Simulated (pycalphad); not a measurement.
# Phase fractions of Al-22.48Sn-1.29Zn (wt.%)

All values are pycalphad results on the COST 507 light-alloy database (1999) (1 atm), not direct measurements. The data set is of 1999 and partly superseded. Amounts are mole fractions of atoms.

| T (K) | LIQUID | FCC_A1 | BCT_A5 |
|---|---|---|---|
| 900 | 1.000 | - | - |
| 860 | 0.225 | 0.775 | - |
| 820 | 0.106 | 0.894 | - |
| 780 | 0.088 | 0.912 | - |
| 740 | 0.079 | 0.921 | - |
| 700 | 0.074 | 0.926 | - |
| 660 | 0.070 | 0.930 | - |
| 620 | 0.068 | 0.932 | - |
| 580 | 0.067 | 0.933 | - |
| 540 | 0.065 | 0.935 | - |
| 500 | 0.065 | 0.935 | - |
| 460 | - | 0.937 | 0.063 |
| 420 | - | 0.937 | 0.063 |
| 380 | - | 0.937 | 0.063 |

FCC_A1 is fcc; BCT_A5 is bct (Sn).
